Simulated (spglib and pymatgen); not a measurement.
**EuTaO4: one structure**

Given:

```cif
data_Eu2O8Ta2
_chemical_formula_sum 'Eu2 Ta2 O8'
_space_group_name_H-M_alt 'P 1'
_space_group_IT_number 1
_cell_length_a 6.57824
_cell_length_b 6.57824
_cell_length_c 5.11529
_cell_angle_alpha 110.387
_cell_angle_beta 110.387
_cell_angle_gamma 114.715
loop_
_space_group_symop_operation_xyz
  'x, y, z'
loop_
_atom_site_label
_atom_site_type_symbol
_atom_site_fract_x
_atom_site_fract_y
_atom_site_fract_z
_atom_site_occupancy
Eu1 Eu 0.36901 0.63099 0.25000 1
Eu2 Eu 0.63099 0.36901 0.75000 1
Ta1 Ta 0.89927 0.10073 0.25000 1
Ta2 Ta 0.10073 0.89927 0.75000 1
O1 O 0.20638 0.26658 0.70556 1
O2 O 0.79362 0.73342 0.29444 1
O3 O 0.73342 0.79362 0.79444 1
O4 O 0.26658 0.20638 0.20556 1
O5 O 0.63498 0.05494 0.33549 1
O6 O 0.36502 0.94506 0.66451 1
O7 O 0.94506 0.36502 0.16451 1
O8 O 0.05494 0.63498 0.83549 1
```

What is the symmetry of this crystal? Give space group, standard cell and sites.

Monoclinic, point group 2/m, Pearson symbol mS24; the primitive cell holds 12 atoms. Sites, in one of the equivalent choices of origin:

Space group C2/c (No. 15); a = 7.096 Å, b = 11.078 Å, c = 5.115 Å, α = γ = 90.00°, β = 130.23°

```csv
atom,site,symmetry,x,y,z
Eu,4e,2,0.0000,0.3690,0.2500
Ta,4e,2,0.0000,0.1007,0.7500
O,8f,1,0.2365,0.0301,0.2056
O,8f,1,0.3450,0.2900,0.3355
```

Coordinates from mp-4271 of the Materials Project (computed, not measured). By spglib and pymatgen, symprec 0.01 Å.
